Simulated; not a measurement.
**Zr2Ge in P4/nmm**

Space group P4/nmm, origin choice 1 (No. 129); a = 3.9592 Å, b = 3.9592 Å, c = 7.7574 Å, α = 90.00°, β = 90.00°, γ = 90.00°

```json
[
 {"atom": "Zr", "site": "2a", "symmetry": "-4m2", "x": "0.0000", "y": "0.0000", "z": "0.0000"},
 {"atom": "Zr", "site": "2c", "symmetry": "4mm", "x": "0.5000", "y": "0.0000", "z": "0.3626"},
 {"atom": "Ge", "site": "2c", "symmetry": "4mm", "x": "0.0000", "y": "0.5000", "z": "0.2752"}
]
```

The cell is strained by +2 % along [111]; perpendicular directions and fractional coordinates are kept.

**Question.** Which space group has the crystal after this change?

**Answer.** Monoclinic, point group 2/m (order 4, from 16), Pearson symbol mS12. Geometry alone; nothing is said of energy. Sites in one of the equivalent settings:

Space group C2/m (No. 12); a = 5.6378 Å, b = 5.5992 Å, c = 7.8597 Å, α = γ = 90.00°, β = 91.08°

| atom | site | symmetry | x | y | z |
|---|---|---|---|---|---|
| Zr | 4g | 2 | 0.0000 | 0.2500 | 0.0000 |
| Zr | 4i | m | 0.2500 | 0.0000 | 0.3626 |
| Ge | 4i | m | 0.2500 | 0.0000 | 0.7248 |

Relaxed structure: PBE, not spin-polarised, no dispersion term. These elements were put into this structure type; it need not be a real phase. (spglib and pymatgen; tolerance 0.01 Å.)
